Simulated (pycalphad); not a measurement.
Computed with pycalphad from the COST 507 light-alloy database (1999), at 1 atm. No gas phase is included, though pure Mg would boil below 1650 K. These are 1990s assessments: newer ones move some temperatures and phases. Not assessed as a whole: an extrapolation from subsystems, which can miss ternary compounds. Kinetics are ignored, which matters at the lower temperatures.

**Al-0.54Mg-5.25Fe (at.%): equilibrium cooling sequence**

```
T (K)                phases above               phases below
------  -------------------------  -------------------------
1175.6                     LIQUID           AL13FE4 + LIQUID
924.4            AL13FE4 + LIQUID  AL13FE4 + FCC_A1 + LIQUID
919.2   AL13FE4 + FCC_A1 + LIQUID           AL13FE4 + FCC_A1
```

Changes were sought between steps of 25 K, so a narrower field can be missed.

Database names, with the compositions (at.%) that they take in these runs: AL13FE4: Al 76 Fe 24. FCC_A1 is fcc.
